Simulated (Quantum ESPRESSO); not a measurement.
```
CELL_PARAMETERS angstrom
      0.00000     4.37572     4.37572
      4.37572     0.00000     4.37572
      4.37572     4.37572     0.00000
ATOMIC_POSITIONS crystal
  Na 0.50000 0.50000 0.50000
  Sc 0.00000 0.00000 0.00000
  Tl 0.25000 0.25000 0.25000
  Tl 0.75000 0.75000 0.75000
  F  0.76686 0.23314 0.23314
  F  0.23314 0.76686 0.76686
  F  0.23314 0.76686 0.23314
  F  0.76686 0.23314 0.76686
  F  0.23314 0.23314 0.76686
  F  0.76686 0.76686 0.23314
```
The cell comes from the Materials Project (a computed structure). It is NaScTl2F6 in Fm-3m; whether this form has been observed was not checked. Stability against distortions was not tested. The run has no spin polarisation.

A lattice sum over point charges, one formal value an element (Na +1, Sc +3, Tl +1, F -1), with no Sternheimer factor, costs far less than a self-consistent run. Taken along the main axis of each site's self-consistent tensor, it gives:

```csv
site,"V along that axis, point charges (a.u.)"
"F (atoms 5, 6, 7, 8, 9, 10)",0.090
```

**Question.** How do the values of a PBE PAW density (pw.x of a modified build of Quantum ESPRESSO, JTH datasets) with the all-electron reconstruction of Petrilli and co-workers compare?

**Answer.** 
```
site  Vzz, PAW (a.u.)  PAW over point charges
----  ---------------  ----------------------
F               0.191                     2.1
```
  Cores are frozen. Against all-electron runs on small test molecules, this scheme's |Vzz| missed by −6 to +4 % (−29 % in KF) on F.
